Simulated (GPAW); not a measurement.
# rock-salt (TiN)₁₋ₓ(TaN)ₓ at x = 0.25: the N K absorption edge

What does the N K edge look like in rock-salt (TiN)₁₋ₓ(TaN)ₓ at x = 0.25?

Calculated with GPAW 26.7.0; X-ray absorption from dipole matrix elements to empty bands, plane-wave PAW PBE, without spin-orbit coupling.

### Step 1. Set-up

The cell holds 16 atoms: 6 Ti, 8 N and 2 Ta. Its edges and angles: a = 6.032 Å, b = 6.032 Å, c = 6.032 Å, α = 60.0°, β = 60.0°, γ = 60.0°. 16-atom rock-salt cell, 2 of 8 Ti sites taken by Ta at random, lattice constants typed for the ends and interpolated (Vegard).

### Step 2. Relaxation

The cell was built by hand, so its atoms are relaxed first: near-edge features follow bond lengths closely.

The input, relax.py:

```python
import numpy as np
from ase import Atoms
from ase.parallel import parprint, paropen
from gpaw import GPAW, PW, FermiDirac, Mixer, MixerDif, setup_paths
from ase.optimize import BFGS

atoms = Atoms('TiNTiNTiNTiNTaNTaNTiNTiN',
    cell=[[0, 4.265, 4.265],
     [4.265, 0, 4.265],
     [4.265, 4.265, 0]],
    scaled_positions=[[0.000286, 0.00141, 0.999621],
     [0.75277, 0.250497, 0.25042],
     [0.001663, 0.999881, 0.501809],
     [0.746575, 0.248558, 0.749422],
     [0.002464, 0.501634, 0.9977],
     [0.749265, 0.751341, 0.251829],
     [0.002539, 0.500502, 0.50155],
     [0.74931, 0.749541, 0.75042],
     [0.501266, 0.000225, 0.995252],
     [0.245926, 0.24821, 0.250455],
     [0.501255, 0.994703, 0.502569],
     [0.25487, 0.247611, 0.748164],
     [0.503912, 0.500555, 0.999612],
     [0.251684, 0.748013, 0.249673],
     [0.501416, 0.496964, 0.497319],
     [0.250737, 0.749564, 0.750746]],
    pbc=True)
atoms.calc = GPAW(legacy_gpaw=True, mode=PW(500, force_complex_dtype=True), xc='PBE', setups={},
    kpts={'size': (5, 5, 5), 'gamma': True}, occupations=FermiDirac(0.08),
    charge=0, mixer=Mixer(0.1, 5, 50), maxiter=150,
    convergence={'density': 0.0001, 'eigenstates': 1e-6}, txt='relax.txt')
steps = []
opt = BFGS(atoms, logfile='-')
opt.attach(lambda: steps.append([atoms.get_potential_energy(), float(np.linalg.norm(atoms.get_forces(), axis=1).max())]))
done = opt.run(fmax=0.05, steps=30)
out = dict(done=bool(done), steps=steps, frac=atoms.get_scaled_positions().tolist())
import json
with paropen('out.json', 'w') as f:
    json.dump(out, f)
```

Started as:

```console
> OMP_NUM_THREADS=1 mpirun -n 4 gpaw python relax.py
```

Numbers of over 12 decimals in the logs are rounded to 6 here.

The log of the run:

```text
Input parameters:
  convergence: {density: 0.0001,
                eigenstates: 1e-06}
  kpts: {gamma: True,
         size: (5, 5, 5)}
  maxiter: 150
  mixer: {backend: pulay,
          beta: 0.1,
          method: separate,
          nmaxold: 5,
          weight: 50}
  mode: {ecut: 500.0,
         force_complex_dtype: True,
         name: pw}
  occupations: {fixmagmom: False,
                name: fermi-dirac,
[...]
Forces in eV/Ang:
[...]
14 Ti    0.01411    0.00110    0.00437
 15 N     0.00592    0.00048   -0.02415
Step     Time          Energy          fmax
BFGS:    0 02:12:38     -146.449330        1.028597
BFGS:    1 02:14:04     -146.508066        0.706861
BFGS:    2 02:15:58     -146.566330        0.130714
BFGS:    3 02:17:06     -146.568095        0.109210
[...]
BFGS:    7 02:21:57     -146.570648        0.050843
BFGS:    8 02:22:46     -146.570799        0.038548
[key lines of the parts left out:]
Converged after 5 iterations.
Dipole moment: (0.448399, -0.296897, -0.113773) |e|*Ang
Free energy:   -146.570799
Fermi level: 13.43442
```

Run time: 14 min. Hardware: 4 MPI ranks of Arm Neoverse V1, shared host; peak memory 0.46 GiB.

In 8 steps the energy fell by 121 meV (energies extrapolated to zero smearing) and the largest force to 0.038 eV/Å. Atom 12 (N; the text counts from 1, the script from 0) is among those that moved most, by 0.05 Å.

### Step 3. Ground state of the crystal

The ground state comes first: it tells whether the system has a gap, which decides how the excited electron is treated.

The input, scf.py:

```python
import numpy as np
from ase import Atoms
from ase.parallel import parprint, paropen
from gpaw import GPAW, PW, FermiDirac, Mixer, MixerDif, setup_paths
from gpaw.test import gen
setup_paths.insert(0, '.')
gen('N', name='nch1s', xcname='PBE', corehole=(1, 0, 0), write_xml=True)
from gpaw.mpi import world
world.barrier()

atoms = Atoms('TiNTiNTiNTiNTaNTaNTiNTiN',
    cell=[[0, 4.265, 4.265],
     [4.265, 0, 4.265],
     [4.265, 4.265, 0]],
    scaled_positions=[[0.000876, 0.9996673, 0.0000401],
     [0.7532265, 0.2515953, 0.2474905],
     [0.0007316, 0.9993703, 0.4999469],
     [0.7531764, 0.2513347, 0.7477982],
     [0.0012063, 0.4996291, 0.9997303],
     [0.7564352, 0.7439519, 0.2497727],
     [0.0010964, 0.4994028, 0.4997323],
     [0.756207, 0.7438116, 0.7498618],
     [0.5008611, 0.9993198, 0.9994141],
     [0.2455631, 0.2548331, 0.2497139],
     [0.500919, 0.9989841, 0.5001064],
     [0.2454267, 0.2548847, 0.7499188],
     [0.5011438, 0.499335, 0.9996899],
     [0.2485178, 0.7470923, 0.2521018],
     [0.5011789, 0.4989277, 0.4995067],
     [0.248955, 0.747199, 0.7518013]],
    pbc=True)
atoms.calc = calc = GPAW(legacy_gpaw=True, mode=PW(500, force_complex_dtype=True), xc='PBE', setups={5: 'nch1s'},
    kpts={'size': (5, 5, 5), 'gamma': True}, occupations=FermiDirac(0.05),
    charge=0, mixer=Mixer(0.1, 5, 50), maxiter=150,
    convergence={'density': 0.0001, 'eigenstates': 1e-6}, txt='scf.txt')
energy = atoms.get_potential_energy() + calc.get_reference_energy()
ef = calc.get_fermi_level()
out = dict(energy=energy, fermi=ef, forces=atoms.get_forces().tolist())
parprint(f'all-electron energy {energy:.4f} eV, Fermi level {ef:.4f} eV')
ev = np.array([[calc.get_eigenvalues(k, s) for k in range(len(calc.get_ibz_k_points()))] for s in range(calc.get_number_of_spins())])
out['homo'], out['lumo'], out['counts'] = ev[ev < ef].max(), ev[ev > ef].min(), sorted(set((ev < ef).sum((0, 2)).tolist()))
out['filled'] = (ev[:, 0] < ef).sum(1).tolist()
import json
with paropen('out.json', 'w') as f:
    json.dump(out, f)
```

Started as:

```console
> OMP_NUM_THREADS=1 mpirun -n 4 gpaw python scf.py
```

The log of the run:

```text
Input parameters:
  convergence: {density: 0.0001,
                eigenstates: 1e-06}
  kpts: {gamma: True,
         size: (5, 5, 5)}
  maxiter: 150
  mixer: {backend: pulay,
          beta: 0.1,
          method: separate,
          nmaxold: 5,
          weight: 50}
  mode: {ecut: 500.0,
         force_complex_dtype: True,
         name: pw}
  occupations: {fixmagmom: False,
                name: fermi-dirac,
                width: 0.05}
  setups: {5: nch1s}
  xc: PBE

Initialize ...

[... PAW data sets ...]

Reference energy: -999542.740619  # eV

Spin-paired calculation

[... convergence settings ...]
Symmetries present (total): 1
  [... symmetry matrices ...]

125 k-points: 5 x 5 x 5 Monkhorst-Pack grid
63 k-points in the irreducible part of the Brillouin zone
       k-points in crystal coordinates                weights
   0:     0.00000000    0.00000000    0.00000000          1/125
   1:     0.00000000    0.00000000    0.20000000          2/125
   2:     0.00000000    0.00000000    0.40000000          2/125
   3:     0.00000000    0.20000000   -0.40000000          2/125
   4:     0.00000000    0.20000000   -0.20000000          2/125
   5:     0.00000000    0.20000000    0.00000000          2/125
   6:     0.00000000    0.20000000    0.20000000          2/125
   7:     0.00000000    0.20000000    0.40000000          2/125
   8:     0.00000000    0.40000000   -0.40000000          2/125
   9:     0.00000000    0.40000000   -0.20000000          2/125
          ...
  62:     0.40000000    0.40000000    0.40000000          2/125

Wave functions: Plane wave expansion
  Cutoff energy: 500.000 eV
  Number of coefficients (min, max): 3839, 3956
  Pulay-stress correction: 0.000000 eV/Ang^3 (de/decut=0.000000)
  Using FFTW library
  Wavefunction extrapolation:
    Improved wavefunction reuse through dual PAW basis

Occupation numbers: Fermi-Dirac:
  width: 0.0500  # eV

Eigensolver
   Davidson(niter=2)

Densities:
  Coarse grid: 32*32*32 grid
  Fine grid: 64*64*64 grid
  Total Charge: 0.000000

Density mixing:
  Method: separate
  Backend: pulay
  Linear mixing parameter: 0.1
  old densities: 5
  Width of damping distribution: 1.1
  Damping of long wavelength oscillations: 50

[... Hamiltonian set-up ...]
Number of atoms: 16
Number of atomic orbitals: 136
Number of bands in calculation: 87
Number of valence electrons: 138
Bands to converge: occupied

... initialized

Initializing position-dependent things.

Density initialized from atomic densities
Creating initial wave functions:
  87 bands from LCAO basis set

                     N     Ta
               N    Ta
                N     Ti
          N    Ti   N

              N    Ti
            Ti N    Ti
        N     Ti

Atomic positions and initial magnetic moments

Positions:
   0 Ti     4.263752    0.003907    4.267317    ( 0.0000,  0.0000,  0.0000)
   1 N      2.128601    4.268058    4.285565    ( 0.0000,  0.0000,  0.0000)
   2 Ti     6.394588    2.135394    4.265435    ( 0.0000,  0.0000,  0.0000)
   3 N      4.261302    6.401657    4.284240    ( 0.0000,  0.0000,  0.0000)
   4 Ti     6.394768    4.268995    2.136063    ( 0.0000,  0.0000,  0.0000)
   5 N      4.238235    4.291477    6.399151    ( 0.0000,  0.0000,  0.0000)
   6 Ti     4.261311    2.136034    2.134629    ( 0.0000,  0.0000,  0.0000)
[...]
13 N      4.261563    2.135143    4.246277    ( 0.0000,  0.0000,  0.0000)
  14 Ti     4.258323    4.267924    4.265455    ( 0.0000,  0.0000,  0.0000)
  15 N      6.393236    4.268226    4.248597    ( 0.0000,  0.0000,  0.0000)

Unit cell:
           periodic     x           y           z      points  spacing
  1. axis:    yes    0.000000    4.265000    4.265000    32     0.1539
  2. axis:    yes    4.265000    0.000000    4.265000    32     0.1539
  3. axis:    yes    4.265000    4.265000    0.000000    32     0.1539

  Lengths:   6.031621   6.031621   6.031621
  Angles:   60.000000  60.000000  60.000000

Effective grid spacing dv^(1/3) = 0.1679

iter:   1  -161.138938
iter:   2  -152.524368   -0.47  -0.99
iter:   3  -145.754228   +0.28  -1.11
iter:   4  -146.313011   -0.52  -1.58
iter:   5  -148.842246   -0.59  -1.59
iter:   6  -146.494576   -0.51  -1.37
iter:   7  -146.621148   -1.17  -2.35
iter:   8  -146.518649   -2.16  -2.21
iter:   9  -146.548481   -2.33  -2.41
iter:  10  -146.505187c  -3.12  -2.30
iter:  11  -146.471515   -2.31  -2.44
iter:  12  -146.473898c  -2.77  -3.00
iter:  13  -146.474847c  -3.67  -3.37
iter:  14  -146.474926c  -3.90  -3.49
iter:  15  -146.474996c  -4.44  -3.81
iter:  16  -146.475012c  -5.15  -3.79
iter:  17  -146.475085c  -4.59  -3.93
iter:  18  -146.475016c  -5.53  -3.72
iter:  19  -146.475018c  -5.47  -4.22c
iter:  20  -146.475007c  -6.62c -4.39c

Converged after 20 iterations.

Dipole moment: (0.448181, -0.296889, -0.113736) |e|*Ang

Energy contributions relative to reference atoms: (reference = -999542.740619)

Kinetic:       +142.177836
Potential:     -141.841646
External:        +0.000000
XC:            -145.866162
Entropy (-ST):   -0.074328
Local:           -0.907872
SIC:             +0.000000
--------------------------
Free energy:   -146.512171
Extrapolated:  -146.475007

Showing only first 2 kpts
 Kpt  Band  Eigenvalues  Occupancy
  0    67     12.47788    2.00000
  0    68     12.48125    2.00000
  0    69     12.51654    2.00000
  0    70     13.90866    0.00016

  1    67     12.75952    2.00000
  1    68     12.78032    2.00000
  1    69     12.92857    1.99992
  1    70     14.51731    0.00000

Fermi level: 13.43595

No gap
No difference between direct/indirect transitions

Forces in eV/Ang:
  0 Ti   -0.01243   -0.00311   -0.00498
  1 N     0.00263    0.00324   -0.00351
  2 Ti   -0.00618   -0.00011    0.00222
  3 N     0.00104   -0.01165    0.01510
  4 Ti   -0.00650   -0.01649   -0.00810
  5 N     0.00621   -0.01552   -0.00503
  6 Ti    0.00708    0.00964   -0.01106
[...]
13 N    -0.00344    0.00931    0.01619
 14 Ti    0.01368    0.00024    0.00319
 15 N     0.00490   -0.00168   -0.02076
Scalar-relativistic atomic PBE calculation for N (Nitrogen, Z=7)
Core hole in 1s state (1s occupation: 2.0)
300 radial gridpoints.
|------------------------------------------------|
|------------------------------------------------|
[... the atom generator's iteration count ...]

Energy contributions:
-------------------------
Kinetic:      +54.339986
XC:            -6.566540
Potential:   -102.225710
-------------------------
Total:        -54.452265

state      eigenvalue         ekin         rmax
-----------------------------------------------
1s^2.0 :   -14.137683    22.057244        0.148
2s^2.0 :    -0.682897     2.376541        1.013
2p^3.0 :    -0.260504     1.824138        0.974
-----------------------------------------------
(units: Bohr and Hartree)

Generating PAW setup
Kinetic energy of the core from tauc = 44.141722
Cutoffs:
rc(s)=1.140
rc(p)=1.000
rc(d)=1.090
rc(vbar)=1.120
rc(comp)=1.090
rc(nct)=1.140

Kinetic energy of the core states: 44.114489
Charge: 0.0
Core electrons: 2.0
Valence electrons: 5.0
Pseudo-core charge: 0.012446
Shape function alpha=8.417
Pseudo-electron charge 5.019651
state    eigenvalue         norm
--------------------------------
2s(2) :    -0.682897     1.073459
*s    :     0.317103
2p(3) :    -0.260504     0.953429
*p    :     0.739496
*d    :     0.000000
--------------------------------

Diagonalizing with gridspacing h=0.050

state   all-electron     PAW
-------------------------------
2s:      -0.682897    -0.683965
2p:      -0.260504    -0.262602
*d:                    0.047814
*f:                    0.075943
-------------------------------
all-electron energy -999689.2156 eV, Fermi level 13.4359 eV
```

It took 3.8 min on 4 MPI ranks; peak memory 0.47 GiB.

The mesh shows no gap, so the system is treated as a metal and the core electron is put at the Fermi level (neutral cell).

### Step 4. Cell without a hole, the energy reference

The photon energy needs a difference of total energies, so the cell and mesh of the coming hole run are first run without a hole.

Changes to scf.py since step 3:

```diff
@@ -32,3 +32,3 @@
 atoms.calc = calc = GPAW(legacy_gpaw=True, mode=PW(500, force_complex_dtype=True), xc='PBE', setups={5: 'nch1s'},
-    kpts={'size': (5, 5, 5), 'gamma': True}, occupations=FermiDirac(0.05),
+    kpts={'size': (5, 5, 5), 'gamma': True}, occupations=FermiDirac(0.1),
     charge=0, mixer=Mixer(0.1, 5, 50), maxiter=150,
```

The log of the run:

```text
Input parameters:
  convergence: {density: 0.0001,
                eigenstates: 1e-06}
  kpts: {gamma: True,
         size: (5, 5, 5)}
  maxiter: 150
  mixer: {backend: pulay,
          beta: 0.1,
          method: separate,
          nmaxold: 5,
          weight: 50}
  mode: {ecut: 500.0,
         force_complex_dtype: True,
         name: pw}
  occupations: {fixmagmom: False,
                name: fermi-dirac,
[...]
2s(2) :    -0.682897     1.073459
*s    :     0.317103
2p(3) :    -0.260504     0.953429
*p    :     0.739496
*d    :     0.000000
--------------------------------

Diagonalizing with gridspacing h=0.050

state   all-electron     PAW
-------------------------------
2s:      -0.682897    -0.683965
2p:      -0.260504    -0.262602
*d:                    0.047814
*f:                    0.075943
-------------------------------
all-electron energy -999689.2217 eV, Fermi level 13.4326 eV
[key lines of the parts left out:]
Converged after 27 iterations.
Dipole moment: (0.448256, -0.296836, -0.113700) |e|*Ang
Free energy:   -146.622850
Fermi level: 13.43265
```

Run time: 4.8 min. Hardware: 4 MPI ranks; peak memory 0.47 GiB; 19 min of CPU time.

Reference energy: -999689.222 eV with the cores included.

(Part 1 of 3 ends here.)

[Banner, clock and machine lines of the logs are left out without a mark of their own.]

[Logs are printed without paths, hosts, clocks, repeated set-up lines and the standing remarks that a program may print on its own settings, such as how far it seeks lower states.]

[Hosts, paths, dates, database ids (printed as entryN), source tags and the programs' standing remarks are cut or masked in the printed files.]

[Lists of maxima count a maximum above −3 eV only where it reaches 4 % of the highest in the window and stands out from its surroundings by 2 % of it (1.5 % where it reaches 55 %); shoulders and weaker maxima are passed over, and of the rest the first, up to two pre-edge ones and the few strongest are named.]
